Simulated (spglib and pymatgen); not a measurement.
# BaZr(SiO3)3 in P-6c2

Space group P-6c2 (No. 188); a = b = 6.870 Å, c = 10.205 Å, α = β = 90.00°, γ = 120.00°

```csv
atom,site,symmetry,x,y,z
Ba,2a,3.2,0.0000,0.0000,0.0000
Zr,2e,3.2,0.6667,0.3333,0.0000
Si,6k,m..,0.0550,0.6086,0.2500
O,12l,1,0.4090,0.3247,0.1172
O,6k,m..,0.1389,0.4214,0.2500
```

Generate every atomic position in the conventional cell.

28 atoms, in fractional coordinates:

```
atom       x       y       z
----  ------  ------  ------
Ba    0.0000  0.0000  0.0000
Ba    0.0000  0.0000  0.5000
Zr    0.6667  0.3333  0.0000
Zr    0.6667  0.3333  0.5000
Si    0.0550  0.4464  0.7500
Si    0.0550  0.6086  0.2500
Si    0.3914  0.4464  0.2500
Si    0.3914  0.9450  0.7500
Si    0.5536  0.6086  0.7500
Si    0.5536  0.9450  0.2500
O     0.4090  0.0843  0.6172
O     0.4090  0.0843  0.8828
O     0.4090  0.3247  0.1172
O     0.4090  0.3247  0.3828
O     0.6753  0.0843  0.1172
O     0.6753  0.0843  0.3828
O     0.6753  0.5910  0.6172
O     0.6753  0.5910  0.8828
O     0.9157  0.3247  0.6172
O     0.9157  0.3247  0.8828
O     0.9157  0.5910  0.1172
O     0.9157  0.5910  0.3828
O     0.1389  0.4214  0.2500
O     0.1389  0.7175  0.7500
O     0.2825  0.4214  0.7500
O     0.2825  0.8611  0.2500
O     0.5786  0.7175  0.2500
O     0.5786  0.8611  0.7500
```

The structure is the DFT-relaxed one (GGA, GGA+U or r2SCAN) of Materials Project entry mp-1214228. Analysis: spglib and pymatgen, 0.01 Å.
